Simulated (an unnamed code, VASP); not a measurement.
# NdSb: VASP beside the unnamed code, part 2 of 3

One calculation is typed for both programs; each brings its own data sets and cutoff. How far apart do they land?  The cell comes out of the VASP series on this material, whose earlier steps may have relaxed, scaled or displaced it; both programs get it as it stands.

VASP 6.6.1 and the unnamed code.

So far: Set-up; VASP: single point, r2SCAN, DFT+U.

In doubt: a part-filled 4f shell, where there is one, can sit in one of many states, so energies may not be the lowest and differences between runs may mislead; derivatives with an open 4f shell can jump between states, which bears on forces and vibrations.

## Step 3: unnamed code: single point, r2SCAN, DFT+U

Level of this step: the unnamed code beside VASP: Kohn-Sham DFT, plane waves, r2SCAN, DFT+U (unnamed code).

The unnamed code runs on its default PAW (the set named soft_2) files.

The same cell, functional, mesh and smearing now go to the unnamed code, which takes its cutoff from its data sets.

File input.yaml:

```yaml
crystal:
  lattice:
    - [0.0, 3.169, 3.169]
    - [3.169, 0.0, 3.169]
    - [6.338, 6.338, 0.0]
  atoms:
    - { symbol: Nd, position: [0.0, 0.0, 0.0], spin: 3.0 }
    - { symbol: Nd, position: [0.0, 0.0, 0.5], spin: -3.0 }
    - { symbol: Sb, position: [0.5, 0.5, 0.25] }
    - { symbol: Sb, position: [0.5, 0.5, 0.75] }
hamiltonian:
  xc: r2scan
  pseudopotentials: { kind: paw }
  hubbard: { sites: [{ species: Nd, l: f, u_eff: 7.0 }] }
magnetization:
  spin_polarized: true
kpoints:
  mp_grid: { grid: [6, 6, 6] }
scf:
  occupations: { method: gaussian, width: 0.05 }
  n_extra_bands: 10
output:
  forces: true
  stress: true
  eigenvalues: true
```

The run is started by

```bash
$ dft run input.yaml --threads 2 --pin off --max-ram 4608MiB --backend cpu --events-out ev --progress --plain --runs-dir out
```

Numbers of over 12 decimals in the logs are rounded to 6 here.

What it wrote:

```text
Nd: projections on atomic orbitals take those of the free atom [Kr 4d10] 4f4 5s2 5p6 5d0 6s2, of charge +0.00 (hamiltonian.pseudopotentials.projection_atoms); the dataset's partial waves leave at most 1.1e-3 of an orbital's norm unspanned inside its sphere
Sb: projections on atomic orbitals take those of the free atom [Kr] 4d10 5s2 5p3, of charge +0.00 (hamiltonian.pseudopotentials.projection_atoms); the dataset's partial waves leave at most 3.6e-6 of an orbital's norm unspanned inside its sphere
scf.n_extra_bands = 10 over 29 filled bands (N_el = 58.0): the run solves 39 bands
Engine: dft, aarch64-unknown-linux-gnu
Pseudopotentials: kind: paw
Pseudopotential: Nd, paw, valence charge 14, recommended cutoff 500 eV (meta_gga), Nd.paw
Pseudopotential: Sb, paw, valence charge 15, recommended cutoff 500 eV (meta_gga), Sb.paw
Functional definition: r2SCAN
  parameter k0 = 0.174
  parameter k1 = 0.065
  parameter a1 = 4.9479
  exchange = r2scan_x(k0 = k0, k1 = k1, a1 = a1)
  correlation = r2scan_c
Crystal: 4 atoms, lattice volume = 127.300 Å³
Basis set: ecut = 500 eV, 3261 PW (Γ), exchange–correlation on 144×144×288 points (64 copies of the dense FFT grid, shifted against one another)
Bands: 39, of which v1, the nominal top of the filled ones, is band 29 counted from 1 (28 counted from 0)
Symmetry: 12 space group operations
Space group: R-3m (ITA 166), of the structure as read, at distance tolerance 5.0e-5 Å
Magnetic group: BNS 166.102 (UNI 1332), of the structure as read, at distance tolerance 5.0e-5 Å
k-points: 32 of 216
Non-local potential: Nd, projectors of the file, l = 0: 3, l = 1: 2, l = 2: 2, l = 3: 3
Non-local potential: Sb, projectors of the file, l = 0: 2, l = 1: 2, l = 2: 2, l = 3: 2
PAW form: soft (Blöchl's): semilocal exchange-correlation on the pseudo side does not see the compensation charge
PAW frozen core: Nd, regenerated for the run's functional (the file was generated under x = pbe(κ = 0.804, μ = 0.219515), c = pbe(β = 0.066725))
PAW frozen core: Sb, regenerated for the run's functional (the file was generated under x = pbe(κ = 0.804, μ = 0.219515), c = pbe(β = 0.066725))
PAW one-centre angular grid: Nd, 2702 points (default); XC on 224 Gauss nodes
PAW one-centre angular grid: Sb, 590 points (default); XC on 160 Gauss nodes
Initial density: superposition of atomic densities (chi_scale 0.1, normalization cell, long waves kept (reshape's long-wave potential 0.00 eV rms))
Starting moments: Σ|m| = 6 μB on 2 of 4 sites
Starting magnetic order: antiferromagnet; a translation exchanges its spin sublattices: spin-degenerate at every k-point
Initial wavefunctions: pseudopotential atomic-orbital guess
Functional: x = r2scan, c = r2scan; τ floored in thin density (d = 2e-4 eV/Å³)
SCF iter   1: F=—  HF=-27677.267117 eV  |F-HF|=—  |Δ(HF+E_count)|=         —  Δρ=2.02e-1 (↑2.02e-1 ↓2.02e-1)  dr2=4.37e1  dr2_τ=1.35e-1  dr2_m=4.05e1  M=0.000 μB ∫|m|=10.306 μB  β_m=1.00  ethr=3.10e-3  ⟨swp⟩=6.4  Hψ=4732  notcnv=0  defer=7
preconditioner: auto → Kerker (q_TF=auto, 2.393 Å⁻¹)  [metal: Δε(μ)=0.004 eV  Ē_g=4.068 eV  σ=0.050 eV  W_gap=0.04  n_scr=28 (ndim 8)  ℏωp=15.4 eV  f_vac=0.000  D(μ)=55.68/eV (n_scr^D=1502)]
spin=Collinear: Kerker preconditioning applied to the charge; magnetization (m = ρ↑ − ρ↓) channel mixes plain (no charge-response kernel on spin).
SCF iter   2: F=—  HF=-27672.643091 eV  |F-HF|=—  |Δ(HF+E_count)|=    4.62e0  Δρ=9.04e-2 (↑9.04e-2 ↓9.04e-2)  dr2=1.89e1  dr2_τ=1.42e-1  dr2_m=4.63e0  M=0.000 μB ∫|m|=5.892 μB  β_m=0.30  ethr=3.10e-3  ⟨swp⟩=5.4  Hψ=4099  notcnv=0  defer=77  κ⁻¹=1.0e0(r=1)
SCF iter   3: F=—  HF=-27677.149450 eV  |F-HF|=—  |Δ(HF+E_count)|=    4.51e0  Δρ=2.71e-2 (↑2.71e-2 ↓2.71e-2)  dr2=1.04e0  dr2_τ=5.59e-2  dr2_m=3.21e-1  M=0.000 μB ∫|m|=7.155 μB  β_m=0.30  ethr=3.10e-3  ⟨swp⟩=4.4  Hψ=3199  notcnv=0  defer=57  κ⁻¹=2.6e-3(r=2)
SCF iter   4: F=—  HF=-27682.905367 eV  |F-HF|=—  |Δ(HF+E_count)|=    5.76e0  Δρ=2.00e-2 (↑2.00e-2 ↓2.00e-2)  dr2=7.53e-1  dr2_τ=6.97e-3  dr2_m=2.58e-1  M=0.000 μB ∫|m|=7.524 μB  β_m=1.00  ethr=1.79e-3  ⟨swp⟩=2.3  Hψ=2609  notcnv=0  defer=129  κ⁻¹=8.2e-4(r=3)
SCF iter   5: F=—  HF=-27685.909852 eV  |F-HF|=—  |Δ(HF+E_count)|=    3.00e0  Δρ=9.60e-3 (↑9.60e-3 ↓9.60e-3)  dr2=3.49e-1  dr2_τ=1.02e-3  dr2_m=3.74e-2  M=0.000 μB ∫|m|=7.459 μB  β_m=1.00  ethr=1.30e-3  ⟨swp⟩=4.2  Hψ=2825  notcnv=0  defer=114  κ⁻¹=9.9e-5(r=4)
SCF iter   6: F=—  HF=-27687.638982 eV  |F-HF|=—  |Δ(HF+E_count)|=    1.73e0  Δρ=9.04e-3 (↑9.04e-3 ↓9.04e-3)  dr2=1.46e-1  dr2_τ=2.22e-3  dr2_m=5.68e-2  M=0.000 μB ∫|m|=7.019 μB  β_m=0.30  ethr=6.01e-4  ⟨swp⟩=4.7  Hψ=3079  notcnv=0  defer=89  κ⁻¹=1.9e-5(r=5)
SCF iter   7: F=—  HF=-27688.713148 eV  |F-HF|=—  |Δ(HF+E_count)|=    1.07e0  Δρ=1.76e-2 (↑1.76e-2 ↓1.76e-2)  dr2=8.14e-1  dr2_τ=2.24e-3  dr2_m=2.00e-1  M=0.000 μB ∫|m|=6.676 μB  β_m=0.30  ethr=2.52e-4  ⟨swp⟩=4.2  Hψ=2646  notcnv=0  defer=89  κ⁻¹=8.2e-6(r=6)
SCF iter   8: F=—  HF=-27689.470893 eV  |F-HF|=—  |Δ(HF+E_count)|=   7.58e-1  Δρ=1.64e-2 (↑1.64e-2 ↓1.64e-2)  dr2=7.83e-1  dr2_τ=2.92e-3  dr2_m=1.60e-1  M=0.000 μB ∫|m|=6.545 μB  β_m=0.30  ethr=2.52e-4  ⟨swp⟩=4.4  Hψ=2875  notcnv=0  defer=81  κ⁻¹=1.4e-7(r=7)
[...]
SCF iter   7: F=-27693.315221 eV  HF=-27693.315221 eV  |F-HF|=2.39e-8  |Δ(HF+E_count)|=   2.11e-8  Δρ=2.05e-6 (↑2.05e-6 ↓2.05e-6)  dr2=2.51e-8  dr2_τ=6.39e-10  dr2_m=1.13e-9  M=-0.000 μB ∫|m|=6.406 μB  ethr=1.72e-10  ⟨swp⟩=2.8  Hψ=17182  notcnv=0
SCF iter   8: F=-27693.315221 eV  HF=-27693.315221 eV  |F-HF|=2.41e-8  |Δ(HF+E_count)|=  7.64e-11  Δρ=2.05e-6 (↑2.05e-6 ↓2.05e-6)  dr2=2.53e-8  dr2_τ=6.39e-10  dr2_m=1.13e-9  M=-0.000 μB ∫|m|=6.406 μB  ethr=4.32e-11  ⟨swp⟩=2.0  Hψ=18744  notcnv=0
SCF 2 converged in 8 iterations: F = -27693.315221 eV  dr2 = 2.53e-8
the translation (0, 0, 0.5) carries every atom to within crystal.symmetry.tolerance of an atom of its element with the starting moment reversed, but both spin channels are solved: the run starts from a saved state that isn't shown to keep it, or this solve from the single point that its walk made first
iter 1 solved again at ethr=4.36e-11 eV; its pass at ethr=3.10e-3 eV (dr2=2.53e-8 eV) is discarded
SCF iter   1: F=-27693.315221 eV  HF=-27693.315221 eV  |F-HF|=2.41e-8  |Δ(HF+E_count)|=         —  Δρ=2.05e-6 (↑2.05e-6 ↓2.05e-6)  dr2=2.53e-8  dr2_τ=6.37e-10  dr2_m=1.13e-9  M=-0.000 μB ∫|m|=6.406 μB  β_m=0.30  ethr=4.36e-11  ⟨swp⟩=3.8  Hψ=29424  notcnv=0  defer=42
preconditioner: auto → Resta (q_TF=auto, 2.393 Å⁻¹)  ε∞=5.7  [insulator: Δε(μ)=0.183 eV  Ē_g=7.148 eV  σ=0.050 eV  W_gap=0.68  n_scr=28 (ndim 8)  ℏωp=15.4 eV  f_vac=0.000  D(μ)=0.60/eV (n_scr^D=2)  ε∞_Penn≈5.7]
spin=Collinear: Resta preconditioning applied to the charge; magnetization (m = ρ↑ − ρ↓) channel mixes plain (no charge-response kernel on spin).
SCF iter   2: F=-27693.315221 eV  HF=-27693.315221 eV  |F-HF|=6.79e-9  |Δ(HF+E_count)|=   6.13e-9  Δρ=1.26e-6 (↑1.26e-6 ↓1.26e-6)  dr2=9.19e-9  dr2_τ=3.38e-11  dr2_m=5.15e-10  M=0.000 μB ∫|m|=6.406 μB  ethr=4.36e-11  ⟨swp⟩=14.1  Hψ=25710  notcnv=0
SCF 3 converged in 2 iterations: F = -27693.315221 eV  dr2 = 9.19e-9
Symmetry: 2 space group operations
k-points: 112 of 216
the translation (0, 0, 0.5) carries every atom to within crystal.symmetry.tolerance of an atom of its element with the starting moment reversed, but both spin channels are solved: the run starts from a saved state that isn't shown to keep it, or this solve from the single point that its walk made first
iter 1 solved again at ethr=1.58e-11 eV; its pass at ethr=1.72e-6 eV (dr2=9.16e-9 eV) is discarded
SCF iter   1: F=-27693.315221 eV  HF=-27693.315221 eV  |F-HF|=6.76e-9  |Δ(HF+E_count)|=         —  Δρ=1.25e-6 (↑1.25e-6 ↓1.25e-6)  dr2=9.16e-9  dr2_τ=3.36e-11  dr2_m=5.14e-10  M=0.000 μB ∫|m|=6.406 μB  ethr=1.58e-11  ⟨swp⟩=1.0  Hψ=51478  notcnv=0
spin=Collinear: Resta preconditioning applied to the charge; magnetization (m = ρ↑ − ρ↓) channel mixes plain (no charge-response kernel on spin).
SCF iter   2: F=-27693.315221 eV  HF=-27693.315220 eV  |F-HF|=6.11e-7  |Δ(HF+E_count)|=   9.87e-7  Δρ=1.41e-5 (↑1.41e-5 ↓1.40e-5)  dr2=5.25e-8  dr2_τ=5.92e-9  dr2_m=1.89e-7  M=-0.000 μB ∫|m|=6.406 μB  ethr=1.72e-10  ⟨swp⟩=6.1  Hψ=40826  notcnv=0
SCF iter   3: F=-27693.315222 eV  HF=-27693.315222 eV  |F-HF|=2.14e-9  |Δ(HF+E_count)|=   1.94e-6  Δρ=2.07e-6 (↑2.07e-6 ↓2.07e-6)  dr2=7.38e-9  dr2_τ=1.49e-10  dr2_m=2.22e-9  M=-0.000 μB ∫|m|=6.406 μB  ethr=1.72e-10  ⟨swp⟩=2.8  Hψ=27524  notcnv=0
SCF converged after 2 iterations
Stability not told: the SCF's own minimisation came to no verdict on its close; the lowest value that the minimisation read is 3.4e-3 (residual 2.4e-4): no lower mode is shown, and none is ruled out
Magnetization: 0.0000 μB (29.0000 up, 29.0000 down)
Absolute magnetization: 6.4079 μB (∫|ρ↑−ρ↓|, with the PAW one-centre terms)
Spin contamination: 3.0223 ħ² per cell (⟨S²⟩ above its minimum at these occupations)
Per-site moments (μB) at R_I (Å): [(3.054749, 1.307212), (-3.054749, 1.307212), (5.2882410532702374e-11, 1.307212), (5.288249069406504e-11, 1.307212)]
Free energy (F): -27693.315221 eV
Harris-Foulkes:  -27693.315221 eV  (|F-HF|=6.79e-9)
Internal energy: -27693.314475 eV  (E = F + TS)
E sigma→0 (E₀):  -27693.314848 eV
Entropy (-TS):   -0.000746 eV (-0.186 meV/atom)
Fermi energy:    10.770353 eV
--- Per-component energies (eV) ---
  E_band       = -437.590480
  E_kinetic    = 1142.046805
  E_local      = -4743.957519  (includes V_loc(G=0)·N_el)
  E_nonlocal   = 803.028888
  E_hartree    = 2071.051073
  E_xc         = -697.976309
  E_vxc        = -756.512889  (∫ρ·V_xc dr)
  E_hubbard    = 0.493814  (on-site DFT+U / exact-exchange correction)
  E_vhub       = -20.184241  (the Hubbard potential's part of the band-sum identity)
  E_paw        = -20844.062594  (= ΣΔE_a)
  E_vpaw       = -1046.172273  (= ΣTr[D̂ρ^β])
  E_aug_tail   = -0.000001  (compensation charges beyond the density's cutoff)
  E_vtau       = 42.059812  (kinetic-family band-sum trace: ∫τ·v_τ [+ j·A + Jᵃ·Aᵃ] dr)
  E_ewald      = -5425.232843
  E_core_change = 1.294212  (= ΣΔE_core)
  E_smearing   = -0.000746  (= −TS)
  E_closure    = 0.000000  (closes the sum)
  Σ components = -27693.315221   (vs F -27693.315221, Δ=0.00e0)
--- Forces (eV/Å), atoms counted from 1 ---
  atom   1  Nd     0.00000000     0.00000000     0.00000000
  atom   2  Nd     0.00000000     0.00000000    -0.00000000
  atom   3  Sb     0.00000001     0.00000000    -0.00000000
  atom   4  Sb    -0.00000001    -0.00000000     0.00000000
  max |Σ_I F_I| component: 0.00e0 eV/Å
--- Stress (GPa, compression-positive) ---
        1.971872       0.002356      -0.002356
        0.002355       1.971912      -0.002355
       -0.002355      -0.002355       1.971912
  P = ⅓ Tr σ = 1.9719 GPa (19.719 kbar)
--- Band table (eV; the first three rows and the last of 136) ---
  k-point 0 ↑: bands = [... 25 lower, 8.7705, 11.3449, 11.4587, 11.4587, 12.0192, 12.0192, 12.0253, 12.6336, ... 6 higher]
  k-point 1 ↑: bands = [... 25 lower, 8.8627, 10.7012, 10.9370, 10.9371, 12.1491, 12.1491, 12.3256, 13.1549, ... 6 higher]
  k-point 2 ↑: bands = [... 25 lower, 9.1333, 9.6752, 10.2240, 10.2240, 12.3958, 12.3958, 12.5831, 13.1683, ... 6 higher]
  k-point 67 ↓: bands = [... 25 lower, 8.8031, 9.0639, 9.2640, 9.5692, 11.8684, 13.0033, 13.3282, 13.3365, ... 6 higher]
Occupation matrices written to <dir>
```

It took 20 min on 2 threads of Arm Neoverse V1, shared host; peak memory 3.5 GiB.

In the SCF lines HF is the Harris–Foulkes energy and dr2 the Hartree energy of the density residual, in eV; the loop may stop once dr2 is under the threshold and the program's other checks hold. Hψ counts applications of the Hamiltonian.

The run ends at a pressure of 1.97 GPa.

## Step 4: Comparison

Known differences besides the PAW data sets themselves: U acts on the PAW sphere in VASP and on atomic orbitals in the unnamed code, so only states and trends compare; VASP keeps PBE cores, the unnamed code makes them for the functional; the data sets hold 58 valence electrons in the unnamed code (default PAW (the set named soft_2) files) and 38 in VASP; the cutoff is 500 eV in the unnamed code and 440 eV in VASP; site moments are counted in spheres of each program's own size. Total energies have different zeros and are not compared.

The two programs side by side:

```
          quantity  unnamed  VASP  difference
    pressure (GPa)    1.97   1.90       +0.07
moment on Nd1 (μB)    3.06   2.75       +0.30
moment on Nd2 (μB)   -3.06  -2.75       -0.30
```

The unnamed code's pressure holds a Pulay correction of 0.04 GPa; VASP's holds none.

## Step 5: unnamed code: band structure, r2SCAN, DFT+U

Levels along a path test the potential and the projectors away from the mesh points. The cell compared in this pair holds 131.26 Å³, against 127.30 Å³ for the pair before.

The cell comes out of the VASP series on this material, whose earlier steps may have relaxed, scaled or displaced it; both programs get it as it stands.

File input.yaml:

```yaml
crystal:
  lattice:
    - [0.0, 3.2013315748, 3.2013315748]
    - [3.2013315748, 0.0, 3.2013315748]
    - [6.4033177551, 6.4033177551, -0.0006546056]
  atoms:
    - { symbol: Nd, position: [0.0, 0.0, 0.0], spin: 2.756 }
    - { symbol: Nd, position: [0.0, 0.0, 0.5], spin: -2.756 }
    - { symbol: Sb, position: [0.5, 0.5, 0.25] }
    - { symbol: Sb, position: [0.5, 0.5, 0.75] }
hamiltonian:
  xc: r2scan
  pseudopotentials: { kind: paw }
  hubbard: { sites: [{ species: Nd, l: f, u_eff: 7.0 }] }
magnetization:
  spin_polarized: true
kpoints:
  mp_grid: { grid: [6, 6, 6] }
  band_path:
    path:
      - [0.0, 0.0, 0.0]
      - [0.0, 0.13333, 0.13333]
      - [0.0, 0.3, 0.3]
      - [0.0, 0.46667, 0.46667]
      - [-0.075, 0.4625, 0.425]
      - [-0.19999, 0.4, 0.30001]
      - [-0.32499, 0.33751, 0.17501]
      - [-0.27084, 0.27084, 0.5]
      - [-0.16667, 0.16667, 0.5]
      - [-0.0625, 0.0625, 0.5]
      - [0.0, 0.0, 0.46667]
      - [0.0, 0.0, 0.3]
      - [0.0, 0.0, 0.13333]
      - [0.0, 0.0, 0.0]
      - [-0.11458, 0.11458, 0.0]
      - [-0.20625, 0.20625, 0.0]
      - [-0.32083, 0.32083, 0.0]
      - [-0.375, 0.25001, 0.25001]
      - [-0.42708, 0.14584, 0.14584]
      - [-0.47917, 0.04167, 0.04167]
      - [-0.49583, 0.0, 0.025]
      - [-0.48542, 0.0, 0.0875]
      - [-0.47501, 0.0, 0.14999]
      - [-0.43751, 0.0, 0.20833]
      - [-0.28126, 0.0, 0.3125]
      - [-0.125, 0.0, 0.41666]
      - [0.0, 0.5, 0.5]
      - [0.0, 0.48959, 0.60417]
      - [0.0, 0.47917, 0.70834]
      - [0.0, 0.46876, 0.81251]
    npoints: 1
scf:
  occupations: { method: gaussian, width: 0.05 }
  n_extra_bands: 12
output:
  forces: true
  stress: true
  eigenvalues: true
```

What it wrote:

```text
[...]
Crystal: 4 atoms, lattice volume = 131.256 Å³
Basis set: ecut = 500 eV, 3363 PW (Γ), exchange–correlation on 144×144×288 points (64 copies of the dense FFT grid, shifted against one another)
Bands: 41, of which v1, the nominal top of the filled ones, is band 29 counted from 1 (28 counted from 0)
Symmetry: 12 space group operations
[...]
k-point 1 ↑: bands = [... 25 lower, 8.5096, 10.2783, 10.4494, 10.4494, 11.7359, 11.7359, 11.8873, 12.5853, ... 8 higher]
  k-point 2 ↑: bands = [... 25 lower, 8.7658, 9.2772, 9.7873, 9.7873, 11.9760, 11.9760, 12.1231, 12.6509, ... 8 higher]
  k-point 39 ↓: bands = [... 25 lower, 8.3707, 8.4274, 8.7441, 8.7530, 12.4481, 12.5004, 12.7489, 12.8194, ... 8 higher]
Occupation matrices written to <dir>
[key lines of the parts left out:]
SCF converged after 2 iterations
Magnetization: -0.0000 μB (29.0000 up, 29.0000 down)
Free energy (F): -27693.353892 eV
Fermi energy:    10.409065 eV
P = ⅓ Tr σ = 0.0703 GPa (0.703 kbar)
```

Wall time 21 min (2 threads); peak memory 3.7 GiB.

(Continued in part 3 of 3.)

[Lines on the potential files, build, host, timing and source positions are cut from VASP's logs without a mark.]

[Logs are printed without paths, hosts, clocks, repeated set-up lines and the standing remarks that a program may print on its own settings, such as how far it seeks lower states.]

[Hosts, paths, dates, database ids (printed as entryN), source tags and the programs' standing remarks are cut or masked in the printed files.]
